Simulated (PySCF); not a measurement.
Gas-phase reaction: GeHF₃ + 5 GeH₃F = 4 F₂ + 2 Ge₃H₈

Computed with PySCF and rigid-rotor harmonic-oscillator thermochemistry at 1 bar. † marks an energy on the PBE0/def2-TZVP geometry and frequencies; other levels use their own. MP2 and CCSD(T) freeze the core. 6-31G* has spherical d functions here. All species are closed-shell singlets. B3LYP is the form with VWN-RPA correlation. Ge: all electrons, no relativistic terms. GeHF₃: computed as isolated molecules; such fragments, hydroxides, amides, oligomers or adducts are transient or little studied in the gas. MP2 isn't extrapolated to the basis-set limit. CCSD(T) isn't extrapolated to the basis-set limit.

| level | ΔH°(298 K), kJ |
|---|---|
| B3LYP/6-31G* | 2314 |
| B3LYP/def2-TZVP† | … |
| BLYP/def2-TZVP† | 2354 |
| CCSD(T)/def2-SVP† | … |
| MP2/def2-SVP† | … |
| PBE/def2-SVP | … |
| PBE/def2-TZVP† | 2294 |
| LDA/def2-TZVP† | 2341 |

Question: Fill in the missing entries.

Answer: 
- B3LYP/def2-TZVP†, ΔH°(298 K), kJ: 2449
- CCSD(T)/def2-SVP†, ΔH°(298 K), kJ: 2405
- MP2/def2-SVP†, ΔH°(298 K), kJ: 2544
- PBE/def2-SVP, ΔH°(298 K), kJ: 2248
